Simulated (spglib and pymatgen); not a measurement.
ZrCl₃: a form to analyse

Space group P-1 (No. 2); a = 6.2083 Å, b = 6.2132 Å, c = 7.2283 Å, α = 90.26°, β = 115.27°, γ = 117.84°

| atom | site | symmetry | x | y | z |
|---|---|---|---|---|---|
| Zr | 2i | 1 | 0.1426 | 0.8570 | 0.0000 |
| Cl | 2i | 1 | 0.3479 | 0.0747 | 0.7759 |
| Cl | 2i | 1 | 0.3333 | 0.2435 | 0.2657 |
| Cl | 2i | 1 | 0.0002 | 0.4233 | 0.7762 |

Question: List the spots of the zero-order Laue zone for the beam along [001].

Answer: one of each Friedel pair, out to 0.69 1/Å (kinematic intensities, thin crystal, no double diffraction; above 0.5 % of the strongest):

```tsv
hkl	g (1/Å)	d (Å)	I (%)
010	0.188	5.313	19
1 -1 0	0.195	5.119	4.3
100	0.208	4.801	14
110	0.346	2.893	4.9
2 -1 0	0.357	2.799	100
2 -2 0	0.391	2.560	12
1 -3 0	0.490	2.040	11
2 -3 0	0.498	2.006	1.1
120	0.516	1.937	3.5
210	0.539	1.856	3.8
3 -1 0	0.551	1.814	5.4
030	0.565	1.771	6.9
3 -3 0	0.586	1.706	3.7
300	0.625	1.600	3.8
3 -4 0	0.685	1.459	8.9
220	0.691	1.446	18
```

Structure: Materials Project mp-1100795, relaxed with DFT. By spglib and pymatgen, symprec 0.01 Å.
